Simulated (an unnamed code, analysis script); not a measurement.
# NaFeAs: spin spirals and exchange

Wanted: E(q) and the moments of NaFeAs along a path through the zone.

Method: PBEsol, PAW set soft_1 (files made for PBE), in the unnamed code.

### Step 1. Starting point

The structure is tetragonal, space group P4/nmm (No. 129). The conventional cell has a = 3.877 Å, b = 3.877 Å, c = 7.322 Å, α = 90.00°, β = 90.00°, γ = 90.00°. Nearest to Na lie 5 As at 2.94 to 3.14 Å and 4 Fe at 3.26 Å. Nearest to Fe lie 4 As at 2.49 Å and 4 Fe at 2.74 Å and 4 Na at 3.26 Å. Nearest to As lie 4 Fe at 2.49 Å and 5 Na at 2.94 to 3.14 Å. Farther neighbours are not listed.

The cell comes from the Materials Project, a database of computed structures, and the real compound, where it exists, may take another one.

The cell of this run holds 6 atoms, 2 of them with a starting moment; values «a cell» refer to the cell of the run in question.

### Step 2. Collinear start 1: ferro ++

The order that a run ends on hangs on its start, so several orders are typed and the lowest is carried on.

input.yaml reads:

```yaml
crystal:
  lattice:
    - [3.87676772, 0.0, 0.0]
    - [0.0, 3.87676772, 0.0]
    - [0.0, 0.0, 7.32216623]
  atoms:
    - { symbol: Na, position: [0.0, 0.5, 0.3571843] }
    - { symbol: Na, position: [0.5, 0.0, 0.6428157] }
    - { symbol: Fe, position: [0.0, 0.0, 0.0], spin: 2.8 }
    - { symbol: Fe, position: [0.5, 0.5, 0.0], spin: 2.8 }
    - { symbol: As, position: [0.5, 0.0, 0.21371917] }
    - { symbol: As, position: [0.0, 0.5, 0.78628083] }
magnetization:
  spin_polarized: true
kpoints:
  mp_grid: { grid: [8, 8, 4] }
hamiltonian:
  xc: pbesol
  pseudopotentials: { kind: paw, paw: { folder: soft_1 }, xc_functional: pbe }
scf:
  occupations: { method: fermi_dirac, width: 0.05 }
  max_iter: 120
  convergence: { dr2_threshold: 1.0e-08 }
  lower_state_search: "off"
output:
  write_density: true
  write_potential: true
  elf: true
  volumetric_format: npy
```

Started as:

```
$ dft run input.yaml --threads 1 --pin off --max-ram 2048MiB --backend cpu --events-out ev --progress --plain --runs-dir out
```

Numbers of over 12 decimals in the logs are rounded to 6 here.

Log:

```text
Engine: dft, aarch64-unknown-linux-gnu
Pseudopotentials: kind: paw
Pseudopotential: Na, paw, valence charge 9, recommended cutoff 420 eV (normal), soft_1/Na.paw
Pseudopotential: Fe, paw, valence charge 16, recommended cutoff 420 eV (normal), soft_1/Fe.paw
Pseudopotential: As, paw, valence charge 15, recommended cutoff 420 eV (normal), soft_1/As.paw
Functional definition: PBEsol
  exchange = pbesol_x
  correlation = pbesol_c
Crystal: 6 atoms, lattice volume = 110.047 Å³
Basis set: ecut = 420 eV, 2153 PW (Γ)
Bands: 52, of which v1, the nominal top of the filled ones, is band 40 counted from 1 (39 counted from 0)
Symmetry: 16 space group operations
Space group: P4/nmm (ITA 129), of the structure as read, at distance tolerance 4.8e-5 Å
Magnetic group: BNS 129.411 (UNI 1071), of the structure as read, at distance tolerance 4.8e-5 Å
k-points: 45 of 256
Non-local potential: Na, projectors of the file, l = 0: 3, l = 1: 2, l = 2: 1
Non-local potential: Fe, projectors of the file, l = 0: 3, l = 1: 2, l = 2: 3, l = 3: 1
Non-local potential: As, projectors of the file, l = 0: 2, l = 1: 2, l = 2: 3, l = 3: 1
PAW form: soft (Blöchl's): semilocal exchange-correlation on the pseudo side does not see the compensation charge
PAW frozen core: Na, regenerated for the run's functional, and the local potential with it (the file was generated under x = pbe(κ = 0.804, μ = 0.219515), c = pbe(β = 0.066725))
PAW frozen core: Fe, regenerated for the run's functional, and the local potential with it (the file was generated under x = pbe(κ = 0.804, μ = 0.219515), c = pbe(β = 0.066725))
PAW frozen core: As, regenerated for the run's functional, and the local potential with it (the file was generated under x = pbe(κ = 0.804, μ = 0.219515), c = pbe(β = 0.066725))
PAW one-centre angular grid: Na, 110 points (default); XC on 64 Gauss nodes
PAW one-centre angular grid: Fe, 590 points (default); XC on 64 Gauss nodes
PAW one-centre angular grid: As, 590 points (default); XC on 64 Gauss nodes
Initial density: superposition of atomic densities (chi_scale 0.1, normalization cell, long waves kept (reshape's long-wave potential 0.17 eV rms))
Starting moments: Σ|m| = 5.6 μB on 2 of 6 sites
Initial wavefunctions: pseudopotential atomic-orbital guess
Functional: x = pbesol(κ = 0.804, μ = 0.123457), c = pbesol(β = 0.046)
SCF iter   1: F=—  HF=-21479.123983 eV  |F-HF|=—  |Δ(HF+E_count)|=         —  Δρ=1.09e-1 (↑3.10e-2 ↓1.09e-1)  dr2=2.64e1  dr2_m=2.63e0  M=3.022 μB ∫|m|=3.663 μB  β_m=0.30  ethr=3.10e-3  ⟨swp⟩=6.0  Hψ=15834  notcnv=0  defer=9
preconditioner: auto → Kerker (q_TF=auto, 2.587 Å⁻¹)  [metal: Δε(μ)=0.002 eV  Ē_g=7.929 eV  σ=0.050 eV  W_gap=0.01  n_scr=38 (ndim 8)  ℏωp=18.7 eV  f_vac=0.009  D(μ)=7.08/eV (n_scr^D=66)]
spin=Collinear: Kerker preconditioning applied to the charge; magnetization (m = ρ↑ − ρ↓) channel mixes plain (no charge-response kernel on spin).
SCF iter   2: F=—  HF=-21477.714968 eV  |F-HF|=—  |Δ(HF+E_count)|=    1.41e0  Δρ=4.47e-2 (↑4.47e-2 ↓3.57e-2)  dr2=4.73e0  dr2_m=1.10e-1  M=4.672 μB ∫|m|=4.955 μB  β_m=1.00  ethr=3.10e-3  ⟨swp⟩=3.0  Hψ=10130  notcnv=0  defer=360
SCF iter   3: F=—  HF=-21477.130435 eV  |F-HF|=—  |Δ(HF+E_count)|=   5.85e-1  Δρ=1.51e-2 (↑1.46e-2 ↓1.51e-2)  dr2=1.09e0  dr2_m=4.57e-3  M=4.455 μB ∫|m|=4.874 μB  β_m=0.30  ethr=3.10e-3  ⟨swp⟩=2.6  Hψ=8306  notcnv=0  defer=315
SCF iter   4: F=—  HF=-21476.826347 eV  |F-HF|=—  |Δ(HF+E_count)|=   3.04e-1  Δρ=1.08e-2 (↑1.08e-2 ↓4.83e-3)  dr2=2.42e-1  dr2_m=1.43e-2  M=4.602 μB ∫|m|=4.981 μB  β_m=1.00  ethr=1.37e-3  ⟨swp⟩=3.3  Hψ=8131  notcnv=0  defer=315
SCF iter   5: F=—  HF=-21476.787123 eV  |F-HF|=—  |Δ(HF+E_count)|=   3.92e-2  Δρ=7.76e-3 (↑2.80e-3 ↓7.76e-3)  dr2=9.62e-2  dr2_m=1.19e-2  M=4.729 μB ∫|m|=5.113 μB  β_m=1.00  ethr=3.02e-4  ⟨swp⟩=2.6  Hψ=6325  notcnv=0  defer=315
SCF iter   6: F=—  HF=-21476.779830 eV  |F-HF|=—  |Δ(HF+E_count)|=   7.29e-3  Δρ=1.17e-3 (↑9.72e-4 ↓1.17e-3)  dr2=6.04e-3  dr2_m=9.83e-5  M=4.721 μB ∫|m|=5.117 μB  β_m=0.30  ethr=1.20e-4  ⟨swp⟩=2.1  Hψ=8839  notcnv=0  defer=331
SCF iter   7: F=—  HF=-21476.786633 eV  |F-HF|=—  |Δ(HF+E_count)|=   6.80e-3  Δρ=1.45e-3 (↑1.22e-3 ↓1.45e-3)  dr2=9.05e-3  dr2_m=1.03e-4  M=4.707 μB ∫|m|=5.107 μB  β_m=0.30  ethr=7.55e-6  ⟨swp⟩=2.0  Hψ=7037  notcnv=0  defer=331
Mixer restart at iter 7: flushing history
spin-set hold released at iteration 7 (site moments contracting): the magnetisation degrees of freedom join the quasi-Newton model from the next iteration; the mixer history was flushed
SCF iter   8: F=—  HF=-21476.790421 eV  |F-HF|=—  |Δ(HF+E_count)|=   3.79e-3  Δρ=6.02e-4 (↑5.49e-4 ↓6.02e-4)  dr2=2.21e-3  dr2_m=8.98e-5  M=4.721 μB ∫|m|=5.123 μB  β_m=0.49  ethr=7.55e-6  ⟨swp⟩=2.0  Hψ=5369  notcnv=0  defer=331
SCF iter   9: F=—  HF=-21476.794609 eV  |F-HF|=—  |Δ(HF+E_count)|=   4.19e-3  Δρ=1.40e-3 (↑1.40e-3 ↓1.07e-3)  dr2=8.42e-3  dr2_m=4.90e-5  M=4.718 μB ∫|m|=5.124 μB  β_m=0.47  ethr=2.77e-6  ⟨swp⟩=2.0  Hψ=8216  notcnv=0  defer=331
SCF iter  10: F=—  HF=-21476.794703 eV  |F-HF|=—  |Δ(HF+E_count)|=   9.40e-5  Δρ=4.82e-4 (↑4.42e-4 ↓4.82e-4)  dr2=5.03e-4  dr2_m=1.78e-4  M=4.738 μB ∫|m|=5.147 μB  β_m=0.74  ethr=2.77e-6  ⟨swp⟩=2.1  Hψ=5885  notcnv=0  defer=331
SCF iter  11: F=—  HF=-21476.794791 eV  |F-HF|=—  |Δ(HF+E_count)|=   8.85e-5  Δρ=3.10e-4 (↑1.34e-4 ↓3.10e-4)  dr2=1.15e-4  dr2_m=4.24e-5  M=4.752 μB ∫|m|=5.162 μB  β_m=0.83  ethr=6.28e-7  ⟨swp⟩=2.2  Hψ=5595  notcnv=0  defer=331
SCF iter  12: F=—  HF=-21476.794802 eV  |F-HF|=—  |Δ(HF+E_count)|=   1.07e-5  Δρ=1.31e-4 (↑4.87e-5 ↓1.31e-4)  dr2=2.79e-5  dr2_m=3.24e-6  M=4.762 μB ∫|m|=5.172 μB  β_m=0.78  ethr=1.44e-7  ⟨swp⟩=2.0  Hψ=7054  notcnv=0  defer=331
SCF iter  13: F=—  HF=-21476.794797 eV  |F-HF|=—  |Δ(HF+E_count)|=   5.32e-6  Δρ=4.75e-5 (↑4.75e-5 ↓3.19e-5)  dr2=5.05e-6  dr2_m=5.23e-7  M=4.763 μB ∫|m|=5.174 μB  β_m=0.89  ethr=3.49e-8  ⟨swp⟩=2.0  Hψ=7063  notcnv=0  defer=331
SCF iter  14: F=—  HF=-21476.794799 eV  |F-HF|=—  |Δ(HF+E_count)|=   2.29e-6  Δρ=3.92e-5 (↑3.92e-5 ↓2.30e-5)  dr2=3.90e-6  dr2_m=1.20e-7  M=4.765 μB ∫|m|=5.175 μB  β_m=0.92  ethr=6.31e-9  ⟨swp⟩=2.7  Hψ=8054  notcnv=0  defer=331
SCF iter  15: F=—  HF=-21476.794799 eV  |F-HF|=—  |Δ(HF+E_count)|=   2.82e-8  Δρ=2.98e-5 (↑1.14e-5 ↓2.98e-5)  dr2=2.77e-6  dr2_m=9.89e-8  M=4.766 μB ∫|m|=5.176 μB  β_m=0.96  ethr=4.88e-9  ⟨swp⟩=2.5  Hψ=6840  notcnv=0  defer=331
SCF iter  16: F=—  HF=-21476.794799 eV  |F-HF|=—  |Δ(HF+E_count)|=   1.01e-8  Δρ=1.89e-5 (↑1.29e-5 ↓1.89e-5)  dr2=1.43e-6  dr2_m=1.28e-8  M=4.766 μB ∫|m|=5.176 μB  β_m=0.64  ethr=3.46e-9  ⟨swp⟩=1.0  Hψ=4349  notcnv=0  defer=331
SCF iter  17: F=—  HF=-21476.794799 eV  |F-HF|=—  |Δ(HF+E_count)|=   1.51e-7  Δρ=5.12e-6 (↑1.63e-6 ↓5.12e-6)  dr2=1.15e-7  dr2_m=4.70e-9  M=4.766 μB ∫|m|=5.176 μB  β_m=0.70  ethr=1.79e-9  ⟨swp⟩=1.8  Hψ=4650  notcnv=0  defer=331
SCF iter  18: F=-21476.794799 eV  HF=-21476.794799 eV  |F-HF|=7.19e-9  |Δ(HF+E_count)|=   3.87e-9  Δρ=1.77e-6 (↑4.30e-7 ↓1.77e-6)  dr2=8.81e-9  dr2_m=8.69e-10  M=4.766 μB ∫|m|=5.176 μB  ethr=1.25e-11  ⟨swp⟩=8.3  Hψ=17096  notcnv=0
SCF 1 converged in 18 iterations: F = -21476.794799 eV  dr2 = 8.81e-9
  greatest PAW one-centre occupation: 1.001 electrons in one spin orbital (limit 2), on the Fe atom at site 3 (counted from 0), in its partial waves of l = 1
SCF converged after 18 iterations
Magnetization: 4.7660 μB (42.3830 up, 37.6170 down)
Absolute magnetization: 5.1775 μB (∫|ρ↑−ρ↓|, with the PAW one-centre terms)
Spin contamination: 0.1726 ħ² per cell (⟨S²⟩ above its minimum at these occupations)
Per-site moments (μB) at R_I (Å): [(0.00990745, 1.210964), (0.00990745, 1.210964), (2.354339, 1.027630), (2.354339, 1.027630), (-0.052483, 1.027630), (-0.052483, 1.027630)]
Free energy (F): -21476.794799 eV
Harris-Foulkes:  -21476.794799 eV  (|F-HF|=7.19e-9)
Internal energy: -21476.763525 eV  (E = F + TS)
E sigma→0 (E₀):  -21476.779162 eV
Entropy (-TS):   -0.031273 eV (-5.212 meV/atom)
Fermi energy:    9.033208 eV
--- Per-component energies (eV) ---
  E_band       = -1557.615375
  E_kinetic    = 1079.621632
  E_local      = -14363.751774  (includes V_loc(G=0)·N_el)
  E_nonlocal   = 361.919833
  E_hartree    = 6480.830623
  E_xc         = -430.711939
  E_vxc        = -522.752927  (∫ρ·V_xc dr)
  E_paw        = -7213.499967  (= ΣΔE_a)
  E_vpaw       = -1074.320843  (= ΣTr[D̂ρ^β])
  E_aug_tail   = -0.001869  (compensation charges beyond the density's cutoff)
  E_ewald      = -7393.570718
  E_core_change = 2.400652  (= ΣΔE_core)
  E_smearing   = -0.031273  (= −TS)
  E_closure    = 0.000000  (closes the sum)
  Σ components = -21476.794799   (vs F -21476.794799, Δ=0.00e0)
--- Band table (eV; the first three rows and the last of 90) ---
  k-point 0 ↑: bands = [... 36 lower, 7.1519, 7.4519, 8.2984, 8.2984, 8.3971, 9.1279, 10.3367, 10.7484, ... 8 higher]
  k-point 1 ↑: bands = [... 36 lower, 7.1558, 7.4518, 8.2997, 8.3216, 8.3216, 8.3971, 10.6444, 10.6444, ... 8 higher]
  k-point 2 ↑: bands = [... 36 lower, 7.4220, 7.4518, 7.4913, 8.3460, 8.3460, 8.3971, 10.5450, 10.5450, ... 8 higher]
  k-point 44 ↓: bands = [... 36 lower, 8.0399, 8.0399, 9.4660, 9.4660, 9.7388, 9.7388, 10.7060, 10.7060, ... 8 higher]
```

The job ended after 42 s (1 thread of Arm Neoverse V2, shared host; peak memory 0.58 GiB).

It ends ferromagnetic, with 2.35 μB on the largest site.

### Step 3. Collinear start 2: antiferro +-

The density is converged from the given moments; the state reached depends on that start.

input.yaml, the sections that differ from step 2:

```yaml
crystal:
  lattice:
    - [3.87676772, 0.0, 0.0]
    - [0.0, 3.87676772, 0.0]
    - [0.0, 0.0, 7.32216623]
  atoms:
    - { symbol: Na, position: [0.0, 0.5, 0.3571843] }
    - { symbol: Na, position: [0.5, 0.0, 0.6428157] }
    - { symbol: Fe, position: [0.0, 0.0, 0.0], spin: 2.8 }
    - { symbol: Fe, position: [0.5, 0.5, 0.0], spin: -2.8 }
    - { symbol: As, position: [0.5, 0.0, 0.21371917] }
    - { symbol: As, position: [0.0, 0.5, 0.78628083] }
# magnetization, kpoints, hamiltonian, scf: as in step 2
# output: removed
```

Log:

```text
[...]
Crystal: 6 atoms, lattice volume = 110.047 Å³
Basis set: ecut = 420 eV, 2153 PW (Γ)
Bands: 52, of which v1, the nominal top of the filled ones, is band 40 counted from 1 (39 counted from 0)
Symmetry: 8 space group operations
[...]
k-points: 45 of 256 (time reversal used)
[...]
Starting moments: Σ|m| = 5.6 μB on 2 of 6 sites
[...]
Per-site moments (μB) at R_I (Å): [(-4.662516751722667e-9, 1.210964), (-4.662516760985634e-9, 1.210964), (2.207494, 1.027630), (-2.207506, 1.027630), (4.7271177148489663e-7, 1.027630), (4.727117714018728e-7, 1.027630)]
Free energy (F): -21476.874695 eV
[...]
Internal energy: -21476.835409 eV  (E = F + TS)
E sigma→0 (E₀):  -21476.855052 eV
Entropy (-TS):   -0.039285 eV (-6.548 meV/atom)
Fermi energy:    9.275325 eV
[...]
[key lines of the parts left out:]
SCF converged after 24 iterations
Magnetization: -0.0000 μB (40.0000 up, 40.0000 down)
```

The job ended after 75 s (1 thread; peak memory 0.58 GiB).

It ends antiferromagnetic, with 2.21 μB on the largest site.

### Step 4. Which start is lowest

```
 typed order  atoms        final state  energy (meV/atom)  largest moment (μB)
    ferro ++      6      ferromagnetic              13.32                 2.35
antiferro +-      6  antiferromagnetic               0.00                 2.21
```

The session goes on from the lowest state with moments found, typed antiferro +-.

Spin moment in the atom's sphere by atom:

```
atom  spin moment in the atom's sphere (μB)
 Na1                                   0.00
 Na2                                   0.00
 Fe3                                   2.21
 Fe4                                  -2.21
 As5                                   0.00
 As6                                   0.00
```

Tables count atoms from 1; parts of the log count from 0.

### Step 5. Mesh refined

Levels at the Fermi energy are partly filled, so moments and energy differences can hang on the k-mesh, and the state is solved again on a denser one.

input.yaml, the sections that differ from step 3:

```yaml
crystal:
  lattice:
    - [3.87676772, 0.0, 0.0]
    - [0.0, 3.87676772, 0.0]
    - [0.0, 0.0, 7.32216623]
  atoms:
    - { symbol: Na, position: [0.0, 0.5, 0.3571843] }
    - { symbol: Na, position: [0.5, 0.0, 0.6428157] }
    - { symbol: Fe, position: [0.0, 0.0, 0.0], spin: 2.21 }
    - { symbol: Fe, position: [0.5, 0.5, 0.0], spin: -2.21 }
    - { symbol: As, position: [0.5, 0.0, 0.21371917] }
    - { symbol: As, position: [0.0, 0.5, 0.78628083] }
kpoints:
  mp_grid: { grid: [10, 10, 6] }
basis:
  ecutwfc: 420.0
checkpoint:
  read: start
  write: ck
  compress: false
  write_wavefunctions: false
  write_every: 100000
# magnetization, hamiltonian, scf: as in step 3
```

Started as:

```
$ dft run input.yaml --threads 4 --pin off --max-ram 8192MiB --backend cpu --events-out ev --progress --plain --runs-dir out
```

Log:

```text
[...]
Per-site moments (μB) at R_I (Å): [(-6.916507831694673e-8, 1.210964), (-6.916507799815419e-8, 1.210964), (2.208025, 1.027630), (-2.208018, 1.027630), (-1.1889413766051985e-7, 1.027630), (-1.1889413736896893e-7, 1.027630)]
Free energy (F): -21476.875328 eV
[...]
Internal energy: -21476.835603 eV  (E = F + TS)
E sigma→0 (E₀):  -21476.855466 eV
Entropy (-TS):   -0.039725 eV (-6.621 meV/atom)
Fermi energy:    9.274167 eV
[...]
[key lines of the parts left out:]
SCF converged after 8 iterations
Magnetization: 0.0000 μB (40.0000 up, 40.0000 down)
```

Wall time 15 s (4 threads); peak memory 0.84 GiB; 60 s of CPU time.

Spin moment in the atom's sphere by atom:

```
atom  spin moment in the atom's sphere (μB)
 Na1                                   0.00
 Na2                                   0.00
 Fe3                                   2.21
 Fe4                                  -2.21
 As5                                   0.00
 As6                                   0.00
```

The run ends antiferromagnetic, with a net moment of 0 μB a cell.

Each spiral starts from these moments, tilted 90° from the rotation axis z (a flat spiral); sizes are free, while the program holds flat spirals in their plane. Spin–orbit coupling is switched off, so the energy does not depend on how the axis lies in the crystal. The folder named start holds the saved collinear state, from which each run begins.

The runs on spinors take the mesh 12×12×8.

### Step 6. q = (0, 0, 0)

The reference is the same input at q = 0, so that basis and exchange-correlation form match those at other q. Every q is chosen so that q/2 is a mesh vector: every spiral then samples the k-points of q = 0, and much mesh noise cancels.

input.yaml, the sections that differ from step 5:

```yaml
crystal:
  lattice:
    - [3.87676772, 0.0, 0.0]
    - [0.0, 3.87676772, 0.0]
    - [0.0, 0.0, 7.32216623]
  atoms:
    - { symbol: Na, position: [0.0, 0.5, 0.3571843] }
    - { symbol: Na, position: [0.5, 0.0, 0.6428157] }
    - { symbol: Fe, position: [0.0, 0.0, 0.0], spin: 2.21, spin_axis: [1.0, 0.0, 0.0] }
    - { symbol: Fe, position: [0.5, 0.5, 0.0], spin: 2.21, spin_axis: [-1.0, 0.0, 0.0] }
    - { symbol: As, position: [0.5, 0.0, 0.21371917] }
    - { symbol: As, position: [0.0, 0.5, 0.78628083] }
kpoints:
  mp_grid: { grid: [12, 12, 8] }
magnetization:
  noncollinear: true
  spin_spiral: { q: [0.0, 0.0, 0.0] }
checkpoint:
  read: start
# hamiltonian, scf, basis: as in step 5
```

Started as:

```
$ dft run input.yaml --threads 1 --pin off --max-ram 2048MiB --backend cpu --events-out ev --progress --plain --runs-dir out
```

Log:

```text
Warning: checkpoint.read: spin treatment differs: saved collinear, current noncollinear; the saved charge density seeds this run and the saved magnetisation is carried along the axis that this deck's starting moments share; the saved density holds an absolute magnetisation of 4.9e0 μB; saved orbitals and DFT+U occupations are not carried; the saved PAW projector densities are carried along that axis
Warning: checkpoint.read: magnetization.spin_spiral differs: saved none, current q = [0, 0, 0]; the saved state is no spin spiral's: the SCF starts from none of its orbitals and from its density, each atom's moment turned about z as a whole to its place on this deck's spiral. A spiral's own state at q: [0, 0, 0] serves better
[...]
Crystal: 6 atoms, lattice volume = 110.047 Å³
Basis set: ecut = 420 eV, 2153 PW (Γ)
Bands: 96, of which v1, the nominal top of the filled ones, is band 80 counted from 1 (79 counted from 0)
Symmetry: 8 space group operations
k-points: 140 of 1152
Spin spiral: q = (0, 0, 0) of the reciprocal vectors; moments are told in the frame that turns with it, a site's in that at the site
[...]
SCF iter   1: F=—  HF=-21476.875603 eV  |F-HF|=—  |Δ(HF+E_count)|=         —  Δρ=1.61e-5  dr2=1.10e-7  dr2_m=5.18e-8  ethr=1.13e-7  |M|=6.71e-6 ∫|m|=4.90e0 μB  |m|>n=0.0e0 m-floor=0.0e0 τ_xc=4.3e-15 mc-row=0.0e0  β_m=0.30  ⟨swp⟩=3.1  Hψ=83420  notcnv=0
[...]
spin=Noncollinear: Kerker preconditioning applied to the charge; magnetization (m_x, m_y, m_z) channels mix plain (no charge-response kernel on spin).
SCF iter   2: F=—  HF=-21476.875601 eV  |F-HF|=—  |Δ(HF+E_count)|=   1.38e-6  Δρ=1.33e-5  dr2=4.91e-8  dr2_m=4.46e-8  ethr=1.37e-10  |M|=2.30e-5 ∫|m|=4.90e0 μB  |m|>n=0.0e0 m-floor=0.0e0 τ_xc=2.9e-9 mc-row=0.0e0  β_m=0.65  ⟨swp⟩=3.0  Hψ=27511  notcnv=0
[...]
SCF iter   6: F=-21476.875601 eV  HF=-21476.875601 eV  |F-HF|=8.15e-10  |Δ(HF+E_count)|=  8.22e-10  Δρ=2.77e-6  dr2=1.85e-9  dr2_m=1.94e-9  ethr=1.25e-11  |M|=2.54e-6 ∫|m|=4.90e0 μB  |m|>n=0.0e0 m-floor=0.0e0 τ_xc=6.1e-10 mc-row=0.0e0  ⟨swp⟩=1.7  Hψ=29199  notcnv=0
SCF 1 converged in 6 iterations: F = -21476.875601 eV  dr2 = 1.85e-9
[...]
SCF converged after 6 iterations
Magnetization: |M| = 0.0000 μB,  M = (+0.0000, -0.0000, +0.0000) μB
Absolute magnetization: 4.9081 μB (∫|m|, with the PAW one-centre terms)
  site 0: m = (-0.0000, -0.0000, +0.0000) μB, |m| = 0.0000 μB  (R = 1.21 Å)
  site 1: m = (-0.0000, -0.0000, +0.0000) μB, |m| = 0.0000 μB  (R = 1.21 Å)
  site 2: m = (+2.2083, -0.0000, +0.0000) μB, |m| = 2.2083 μB  (R = 1.03 Å)
  site 3: m = (-2.2083, -0.0000, +0.0000) μB, |m| = 2.2083 μB  (R = 1.03 Å)
  site 4: m = (+0.0000, +0.0000, +0.0000) μB, |m| = 0.0000 μB  (R = 1.03 Å)
  site 5: m = (+0.0000, +0.0000, +0.0000) μB, |m| = 0.0000 μB  (R = 1.03 Å)
Free energy (F): -21476.875601 eV
[...]
Internal energy: -21476.836077 eV  (E = F + TS)
E sigma→0 (E₀):  -21476.855839 eV
Entropy (-TS):   -0.039524 eV (-6.587 meV/atom)
Fermi energy:    9.274051 eV
[...]
```

It took 5.8 min on 1 thread; peak memory 1.9 GiB.

The largest moment is 2.21 μB, against 2.21 μB in the collinear run.

[end of part 1 of 2]

[Logs and program files are shortened in this print: banners, set-up blocks, solver, clock and traceback lines can be left out without a mark of their own.]

[Logs are printed without paths, hosts, clocks, repeated set-up lines and the standing remarks that a program may print on its own settings, such as how far it seeks lower states.]

[Hosts, paths, dates, database ids (printed as entryN), source tags and the programs' standing remarks are cut or masked in the printed files.]
